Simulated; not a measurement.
Input (PBE0/def2-TZVP):

Input for the program:
```yaml
crystal:
  periodic: [false, false, false]
  atoms:
    - {symbol: Mo, position_ang: [-0.03082647, -0.00983208, -0.34889935]}
    - {symbol: O, position_ang: [0.04880822, 0.04963126, 1.57880544]}
    - {symbol: H, position_ang: [0.90424578, 0.01589724, 2.02332898]}
basis:
  gaussian:
    orbitals: def2-TZVP
hamiltonian:
  xc: {name: PBE0}
magnetization: {spin_polarized: true, initial_magnetization: 5}
relax: {f_tol: 0.003, max_steps: 100}
```

Output:

```
Functional definition: PBE0
integrals: 0.02 GiB planned
573 factors; their error is unknown
mean field: 0.22 GiB planned
mean field evaluation 1: about -3910.5553 eV, gradient 3.9e1 eV
mean field evaluation 2: about -3873.6528 eV, gradient 9.9e1 eV
mean field evaluation 4: about -3915.9301 eV, gradient 7.0e0 eV
mean field evaluation 8: about -3916.1609 eV, gradient 4.4e-2 eV
mean field evaluation 16: about -3916.2484 eV, gradient 4.9e-4 eV
mean field -3916.24844914 eV, -143.9194759774 hartree, gradient 6.0e-5 eV, S^2 8.761653; 1 other end points of the search recorded, 0 dependent functions left out
the calculation of the forces begins
reference -3916.24848538 eV, -143.9194773092 hartree; 14, 9 occupied and 63, 68 virtual orbitals, 573 factors
relax step   1: F+E_penalty+E_count = -3916.24844914 eV  Δ(F+E_penalty+E_count) = +0.000e0 eV  max|allowed force component| = 2.994e-1 eV/Å  Δτ_max = 0.0000 Å  (42 SCF iters, accepted)
these checks for a lower state are left out or cut short: starts, cluster_reference, orbital_swaps, neighbouring_geometries, increment
integrals: 0.02 GiB planned
573 factors; their error is unknown
mean field: 0.22 GiB planned
mean field -3916.25096053 eV, -143.9195682693 hartree, gradient 2.5e-5 eV, S^2 8.761298; 0 other end points of the search recorded, 0 dependent functions left out
the calculation of the forces begins
reference -3916.25099684 eV, -143.9195696036 hartree; 14, 9 occupied and 63, 68 virtual orbitals, 573 factors
relax step   2: F+E_penalty+E_count = -3916.25096053 eV  Δ(F+E_penalty+E_count) = -2.511e-3 eV  max|allowed force component| = 4.783e-2 eV/Å  Δτ_max = 0.0104 Å  (42 SCF iters, accepted)
these checks for a lower state are left out or cut short: starts, cluster_reference, orbital_swaps, neighbouring_geometries, increment
integrals: 0.02 GiB planned
573 factors; their error is unknown
mean field: 0.22 GiB planned
mean field evaluation 32: about -3916.1633 eV, gradient 3.2e-1 eV
mean field -3916.25104126 eV, -143.9195712358 hartree, gradient 1.5e-5 eV, S^2 8.761238; 0 other end points of the search recorded, 0 dependent functions left out
the calculation of the forces begins
reference -3916.25107758 eV, -143.9195725707 hartree; 14, 9 occupied and 63, 68 virtual orbitals, 573 factors
relax step   3: F+E_penalty+E_count = -3916.25104126 eV  Δ(F+E_penalty+E_count) = -8.072e-5 eV  max|allowed force component| = 6.012e-3 eV/Å  Δτ_max = 0.0024 Å  (42 SCF iters, accepted)
these checks for a lower state are left out or cut short: starts, cluster_reference, orbital_swaps, neighbouring_geometries, increment
integrals: 0.02 GiB planned
573 factors; their error is unknown
mean field: 0.22 GiB planned
mean field -3916.25104712 eV, -143.9195714515 hartree, gradient 1.5e-5 eV, S^2 8.761261; 0 other end points of the search recorded, 0 dependent functions left out
the calculation of the forces begins
reference -3916.25108345 eV, -143.9195727863 hartree; 14, 9 occupied and 63, 68 virtual orbitals, 573 factors
relax step   4: F+E_penalty+E_count = -3916.25104712 eV  Δ(F+E_penalty+E_count) = -5.868e-6 eV  max|allowed force component| = 4.647e-3 eV/Å  Δτ_max = 0.0010 Å  (42 SCF iters, accepted)
these checks for a lower state are left out or cut short: starts, cluster_reference, orbital_swaps, neighbouring_geometries, increment
integrals: 0.02 GiB planned
573 factors; their error is unknown
mean field: 0.22 GiB planned
mean field -3916.25104758 eV, -143.9195714683 hartree, gradient 1.4e-5 eV, S^2 8.761259; 0 other end points of the search recorded, 0 dependent functions left out
the calculation of the forces begins
reference -3916.25108390 eV, -143.9195728032 hartree; 14, 9 occupied and 63, 68 virtual orbitals, 573 factors
relax step   5: F+E_penalty+E_count = -3916.25104758 eV  Δ(F+E_penalty+E_count) = -4.573e-7 eV  max|allowed force component| = 9.617e-5 eV/Å  Δτ_max = 0.0002 Å  (42 SCF iters, accepted)
integrals: 0.02 GiB planned
573 factors; their error is unknown
mean field: 0.22 GiB planned
mean field evaluation 64: about -3875.2306 eV, gradient 9.8e1 eV
mean field -3916.25104758 eV, -143.9195714683 hartree, gradient 1.4e-5 eV, S^2 8.761259; 2 other end points of the search recorded, 0 dependent functions left out
the calculation of the forces begins
reference -3916.25108390 eV, -143.9195728032 hartree; 14, 9 occupied and 63, 68 virtual orbitals, 573 factors
Total energy: -3916.25108390 eV, -143.9195728032 hartree
Atom 0 at    -0.025487    -0.009729    -0.336662 Å, force     0.000006     0.000001     0.000033 eV/Å
Atom 1 at     0.044928     0.049840     1.578474 Å, force    -0.000096     0.000003    -0.000066 eV/Å
Atom 2 at     0.902787     0.015585     2.011423 Å, force     0.000091    -0.000004     0.000033 eV/Å
Dipole moment:     0.182633    -0.024165    -0.416205 e Å
```

The spin state was set by rule; other spins were not relaxed.
